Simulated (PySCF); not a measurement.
Gas-phase reaction: SiH₃I + 2 SiI₄ = 3 SiHI₃

Method: PySCF energies plus ideal-gas RRHO corrections (1 bar). † marks an energy on the PBE0/def2-TZVP geometry and frequencies; other levels use their own. All species are closed-shell singlets. I: scalar-relativistic def2 core potential, no spin-orbit coupling.

r2SCAN/def2-TZVP† gives ΔH°(298 K) = -12 kJ.

Problem. What do PBE/def2-SVP, ωB97M-V/def2-TZVP†, PBE/def2-TZVP† give?

Solution. PBE/def2-SVP: -9 kJ; ωB97M-V/def2-TZVP†: -6 kJ; PBE/def2-TZVP†: -11 kJ. For scale, ΔH°(298 K) is -12 kJ at this level, -6 kJ at ωB97M-V/def2-TZVP†, and runs from -58 to 4 kJ over the 17 levels computed.
